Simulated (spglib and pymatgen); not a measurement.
This cell was written in a non-standard basis with a shifted origin.

```cif
data_EuGeLi2S4
_chemical_formula_sum 'Eu1 Ge1 Li2 S4'
_space_group_name_H-M_alt 'P 1'
_space_group_IT_number 1
_cell_length_a 11.08544
_cell_length_b 6.04133
_cell_length_c 6.57227
_cell_angle_alpha 57.048
_cell_angle_beta 107.244
_cell_angle_gamma 56.977
loop_
_space_group_symop_operation_xyz
  'x, y, z'
loop_
_atom_site_label
_atom_site_type_symbol
_atom_site_fract_x
_atom_site_fract_y
_atom_site_fract_z
_atom_site_occupancy
Eu1 Eu 0.06479 0.41138 0.80615 1
Ge1 Ge 0.56479 0.91138 0.80615 1
Li1 Li 0.31479 0.66138 0.80615 1
Li2 Li 0.81479 0.16138 0.80615 1
S1 S 0.20062 0.60663 0.07781 1
S2 S 0.53170 0.61339 0.13723 1
S3 S 0.92896 0.21613 0.13723 1
S4 S 0.59788 0.20937 0.87233 1
```

Task: Reduce this cell to its standard setting and name the space group.

Result: Tetragonal, point group -42m, Pearson symbol tI16; the primitive cell holds 8 atoms. Sites, in one of the equivalent choices of origin:

Space group I-42m (No. 121); a = b = 6.572 Å, c = 7.720 Å, α = β = γ = 90.00°

```
atom  site  symmetry       x       y       z
----  ----  --------  ------  ------  ------
Li      4d      -4..  0.0000  0.5000  0.2500
Eu      2b      -42m  0.0000  0.0000  0.5000
Ge      2a      -42m  0.0000  0.0000  0.0000
S       8i       ..m  0.3014  0.3014  0.3345
```

Coordinates from mp-629443 of the Materials Project (computed, not measured). By spglib and pymatgen, symprec 0.01 Å.
